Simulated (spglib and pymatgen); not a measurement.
Sc2FeB2RuRh4: tetragonal, a = 9.3692 Å, b = 9.3692 Å, c = 3.0329 Å, α = 90.00°, β = 90.00°, γ = 90.00°.

**Question.** Compute d for (123) and (1 1 -1) and their interplanar angle.

**Answer.** d(123) = 0.983 Å, d(1 1 -1) = 2.758 Å, angle between normals 142.3°; both lie in the zone [-5 4 -1].

**Question.** Compute d for (-1 1 2) and (2 -1 1) and their interplanar angle.

**Answer.** d(-1 1 2) = 1.478 Å, d(2 -1 1) = 2.457 Å, angle between normals 48.3°; both lie in the zone [3 5 -1].

**Question.** Give the spacings of the planes (3 3 -1) and (321) and the angle between them.

**Answer.** d(3 3 -1) = 1.785 Å, d(321) = 1.973 Å, angle between normals 77.4°; both lie in the zone [5 -6 -3].

Structure: Materials Project mp-1219428, relaxed with DFT. By spglib and pymatgen, symprec 0.01 Å.
